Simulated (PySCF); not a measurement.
Gas-phase reaction: 2 C3H6 (cyclic) + 6 N = 3 CH2NH + 3 HCN

Computed with PySCF and rigid-rotor harmonic-oscillator thermochemistry at 1 bar. † marks an energy on the PBE0/def2-TZVP geometry and frequencies; other levels use their own. MP2 and CCSD(T) freeze the core. 6-31G* has spherical d functions here. Open shells (unrestricted): N (multiplicity 4); the rest are closed-shell singlets. CH2NH: computed as isolated molecules; such fragments, hydroxides, amides, oligomers or adducts are transient or little studied in the gas. MP2 isn't extrapolated to the basis-set limit. CCSD(T) isn't extrapolated to the basis-set limit.

```csv
level,"ΔH°(298 K), kJ"
CCSD(T)/def2-SVP†,-1988
HF/6-31G*,-712
M06-2X/def2-TZVP†,[?]
MP2/def2-SVP†,-2082
PBE/def2-SVP,-2452
PBE/def2-TZVP†,[?]
PBE0/def2-SVP†,[?]
r2SCAN/def2-TZVP†,-2157
LDA/def2-TZVP†,[?]
ωB97X-V/def2-TZVP†,-2252
```

Task: What belongs in the gaps?

Result: 
- M06-2X/def2-TZVP†, ΔH°(298 K), kJ: -2227
- PBE/def2-TZVP†, ΔH°(298 K), kJ: -2473
- PBE0/def2-SVP†, ΔH°(298 K), kJ: -2160
- LDA/def2-TZVP†, ΔH°(298 K), kJ: -2718
